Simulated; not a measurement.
Cost against accuracy: basis.ecutwfc for Ca₃Si₂O₇ (P1, 12 atoms in the cell)

Cell: a = 9.9867 Å, b = 9.9867 Å, c = 9.9867 Å, α = 158.71°, β = 158.71°, γ = 30.29°.

Level of theory: PBE (plane waves, PAW).

Base settings: basis.ecutwfc = 30.9 Ry; kpoints.mp_grid.grid = 4 4 6; hamiltonian.xc = pbe; hamiltonian.pseudopotentials = {kind: paw} (the program's default PAW files); scf.occupations.method = cold; scf.occupations.width = 0.0073 Ry.

Misses are taken against the tightest run, 61.7 Ry, which need not be fully converged itself. The energy is the free energy per atom.

The count of work is k-points × plane waves × bands × iterations; it is no time, and leaves out set-up, grids and terms that scale otherwise. Core times come from one kind of shared machine and are given to one figure; runs under 30 s give none.

The program's pressure holds its estimate of the finite-basis (Pulay) stress, which hides part of the cutoff error; the uncorrected pressure shows it.

The starting cell was generated: these elements placed on a structure prototype, without a prior relaxation; it need not be a known phase or ordering of this composition. Its atoms were displaced at random. In the base run, with a pressure of about -11 GPa the cell is away from its equilibrium volume at this level. In the base run, forces exceed 1 eV/Å. The program's pressure includes its estimate of the finite-basis (Pulay) stress.

The runs (basis.ecutwfc): 12.5 Ry | 15.4 Ry | 18.4 Ry | 21.7 Ry | 24.6 Ry | 27.9 Ry | 30.9 Ry | 35.6 Ry | 40.1 Ry | 46.3 Ry | 54 Ry | 61.7 Ry.

Q: Which is the coarsest setting among those run that, with all tighter ones, holds the energy within 10 meV/atom of the reference, and what does it save?

A: 30.9 Ry, off by 3.8 meV/atom; it needs 0.31 of the reference's count of work.

Q: Which is the coarsest setting among those run that, with all tighter ones, holds the energy within 0.5 meV/atom of the reference, and what does it save?

A: 46.3 Ry, off by 0.25 meV/atom; its saving against the reference is no more than about a factor of 2 in the count of work.

Q: What does the step from 12.5 Ry to 24.6 Ry buy?

A: It takes the miss in the energy from 8600 to 94 meV/atom, for 2.3 times the count of work.

| basis.ecutwfc | energy less reference (meV/atom) | pressure less reference (GPa) | largest difference in the force on any atom (eV/Å) | uncorrected pressure less reference (GPa) | count of work / reference | core time / reference (rough) |
|---|---|---|---|---|---|---|
| 12.5 Ry | 8579.39 | -9.71 | 0.767 | -323.84 | 0.11 | – |
| 15.4 Ry | 3270.20 | 15.38 | 1.348 | -165.20 | 0.15 | – |
| 18.4 Ry | 1048.18 | 2.12 | 0.169 | -69.80 | 0.16 | – |
| 21.7 Ry | 300.20 | -1.64 | 0.159 | -26.00 | 0.21 | – |
| 24.6 Ry | 94.13 | -0.58 | 0.062 | -10.16 | 0.25 | – |
| 27.9 Ry | 19.82 | 0.01 | 0.005 | -2.78 | 0.26 | – |
| 30.9 Ry | 3.81 | 0.01 | 0.003 | -0.63 | 0.31 | – |
| 35.6 Ry | 0.69 | 0.01 | 0.001 | 0.01 | 0.38 | – |
| 40.1 Ry | 0.57 | 0.01 | 0.001 | 0.01 | 0.45 | 0.5 |
| 46.3 Ry | 0.25 | 0.00 | 0.000 | 0.01 | 0.64 | 0.6 |
| 54 Ry | 0.16 | 0.00 | 0.000 | 0.01 | 0.70 | 0.6 |
| 61.7 Ry | 0.00 | 0.00 | 0.000 | 0.00 | 1.0 | 1 |

Keys are those of the program.
